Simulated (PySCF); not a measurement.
Gas-phase reaction: 2 BCl₃ + 3 H₂ = B₂H₆ + 6 Cl

Method: PySCF energies plus ideal-gas RRHO corrections (1 bar). † marks an energy on the PBE0/def2-TZVP geometry and frequencies; other levels use their own. MP2 and CCSD(T) freeze the core. Open shells (unrestricted): Cl (multiplicity 2); the rest are closed-shell singlets. Spin-orbit splitting is ignored; it lowers the true energy and changes the entropy of Cl. MP2 isn't extrapolated to the basis-set limit. CCSD(T) isn't extrapolated to the basis-set limit.

```csv
level,"ΔH°(298 K), kJ"
BLYP/def2-TZVP†,1523
CCSD(T)/def2-TZVPP†,1527
MP2/def2-SVP†,1568
PBE/def2-SVP,(withheld)
PBE0/def2-QZVP†,1563
PBE0/def2-SVP†,1587
PBE0/def2-TZVP,(withheld)
r2SCAN/def2-TZVP†,(withheld)
ωB97M-V/def2-TZVP†,(withheld)
```

Q: Some entries are withheld; supply them.

A: 
- PBE/def2-SVP, ΔH°(298 K), kJ: 1657
- PBE0/def2-TZVP, ΔH°(298 K), kJ: 1569
- r2SCAN/def2-TZVP†, ΔH°(298 K), kJ: 1610
- ωB97M-V/def2-TZVP†, ΔH°(298 K), kJ: 1605
